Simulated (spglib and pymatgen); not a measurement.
## Cs2NaScBr6 structure problem

```cif
data_Br24Cs8Na4Sc4
_chemical_formula_sum 'Cs8 Na4 Sc4 Br24'
_space_group_name_H-M_alt 'Fm-3m'
_space_group_IT_number 225
_space_group_name_Hall '-F 4 2 3'
_cell_length_a 11.27501
_cell_length_b 11.27501
_cell_length_c 11.27501
_cell_angle_alpha 90.000
_cell_angle_beta 90.000
_cell_angle_gamma 90.000
loop_
_atom_site_label
_atom_site_type_symbol
_atom_site_symmetry_multiplicity
_atom_site_Wyckoff_symbol
_atom_site_fract_x
_atom_site_fract_y
_atom_site_fract_z
_atom_site_occupancy
Cs1 Cs 8 c 0.25000 0.25000 0.25000 1
Na1 Na 4 b 0.50000 0.50000 0.50000 1
Sc1 Sc 4 a 0.00000 0.00000 0.00000 1
Br1 Br 24 e 0.00000 0.00000 0.23683 1
```

Q: With the formal charges Cs +1, Na +1, Sc +3, Br -1, give the electrostatic site potentials and the Ewald energy per formula unit.

A: Ewald energy -70.28 eV per Cs2NaScBr6 (-6781 kJ/mol). Potentials: Cs (8c) -6.87 V, Na (4b) -10.18 V, Sc (4a) -21.62 V, Br (24e) 8.63 V (zero of potential: the cell average). This is the point-charge term alone, without repulsion, polarisation or covalency.

Structure: Materials Project mp-1112534, relaxed with DFT. Analysis: spglib and pymatgen, 0.01 Å.
